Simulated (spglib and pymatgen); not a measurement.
Simulated powder pattern, Co Kα, λ = 1.79026 Å (kinematic, ideal powder, no thermal factors, no anomalous dispersion; the 14 strongest lines at most, above 1 %, up to 2θ = 90°):

```
2θ (°)  I/Imax (%)
------  ----------
31.72           25
39.20           25
39.37           28
41.27           27
43.41          100
49.40           81
49.55           88
59.78           60
73.85          8.3
73.96           18
75.80           12
81.25           43
84.27          6.8
89.62           21
```

**Question.** Pick the candidate that matches the pattern.
A. GeAsW, C2/m (No. 12), a = 9.3141 Å, b = 3.3190 Å, c = 7.7212 Å, α = γ = 90.00°, β = 120.09°
B. Tb2Nb3Ge4, Pnma (No. 62), a = 7.0057 Å, b = 13.5671 Å, c = 7.1953 Å, α = β = γ = 90.00°
C. Eu3(GeAs2)2, P2₁/c (No. 14), a = 7.5194 Å, b = 18.1458 Å, c = 7.4645 Å, α = γ = 90.00°, β = 111.38°
D. NbGeAs, P4/nmm, origin choice 1 (No. 129), a = b = 3.5923 Å, c = 7.9713 Å, α = β = γ = 90.00°

**Answer.** D, NbGeAs, P4/nmm, origin choice 1 (No. 129), a = b = 3.5923 Å, c = 7.9713 Å, α = β = γ = 90.00°

Other candidates: GeAsW, DFT-relaxed, Materials Project mp-1224396; Tb2Nb3Ge4, DFT-relaxed, Materials Project mp-1202127; Eu3(GeAs2)2, DFT-relaxed, Materials Project mp-1200526.

The structure is the DFT-relaxed one (GGA, GGA+U or r2SCAN) of Materials Project entry mp-1018812. (spglib and pymatgen; tolerance 0.01 Å.)
